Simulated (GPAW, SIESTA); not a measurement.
A GPAW input for a self-consistent single point of SrO (Cm, 2 atoms in the cell) (DFT PBE, plane waves, GPAW PAW datasets PBE (gpaw-data 1.0.1)):

```python
from ase import Atoms
from ase.units import GPa
from gpaw import GPAW

atoms = Atoms(['Sr', 'O'],
              cell=[[0.000000, 2.583785, 2.583785],
                    [2.583785, 0.000000, 2.583785],
                    [2.583785, 2.583785, 0.000000]],
              positions=[[2.593366, 2.593505, 2.576809],
                         [-0.009581, -0.009720, 0.006976]],
              pbc=True)

calc = GPAW(mode={'name': 'pw', 'ecut': 950},
            xc='PBE',
            kpts={'size': (8, 8, 8), 'gamma': True},
            occupations={'name': 'fermi-dirac', 'width': 0.01},
            nbands=-6,
            convergence={'forces': 0.001, 'bands': -4},
            symmetry={'symmorphic': False, 'tolerance': 0.0005},
            maxiter=150)

atoms.calc = calc

energy = atoms.get_potential_energy()
print('Energy (eV):', round(energy, 6))
forces = atoms.get_forces()
print('Forces (eV/Ang):')
print(forces.round(5))
stress = atoms.get_stress()
print('Stress (GPa, Voigt):', (stress / GPa).round(4))
```

Problem. Write the same calculation as an input for SIESTA.

Solution. This is the input that was run; spellings and numerical settings could be chosen otherwise.

```
# files in the folder: Sr.psml O.psml (PseudoDojo PBE standard)
SystemName  SrO
SystemLabel SrO

NumberOfAtoms                2
NumberOfSpecies              2
%block ChemicalSpeciesLabel
  1 38 Sr
  2 8 O
%endblock ChemicalSpeciesLabel
LatticeConstant              1.0 Bohr
%block LatticeVectors
     0.000000000    4.882646015    4.882646015
     4.882646015    0.000000000    4.882646015
     4.882646015    4.882646015    0.000000000
%endblock LatticeVectors
AtomicCoordinatesFormat      Ang
%block AtomicCoordinatesAndAtomicSpecies
     2.593365675    2.593505199    2.576808780  1
    -0.009580675   -0.009720199    0.006976220  2
%endblock AtomicCoordinatesAndAtomicSpecies

XC.functional                GGA
XC.authors                   PBE
PAO.BasisSize                DZP
PAO.EnergyShift              0.01 Ry
MeshCutoff                   350 Ry
%block kgrid.MonkhorstPack
    8   0   0  0.0
    0   8   0  0.0
    0   0   8  0.0
%endblock kgrid.MonkhorstPack
OccupationFunction           FD
ElectronicTemperature        116.05 K

MaxSCFIterations             150
SCF.Mixer.Method             Broyden
SCF.Mixer.Weight             0.25
SCF.Mixer.History            6
SCF.DM.Tolerance             1.0E-05
Diag.ParallelOverK           true
WriteForces                  true
Charge.Mulliken              end
```

Basis settings and potentials, where a program has them, do not carry over. This input uses DFT, GGA PBE, numerical atomic orbitals DZP, PseudoDojo PBE standard norm-conserving potentials (rewritten from UPF to PSML).

The starting cell comes from a database of computed structures (which also holds hypothetical and non-ambient phases and stackings), without a prior relaxation at this level. Its atoms were displaced at random from the sites of space group no. 225.
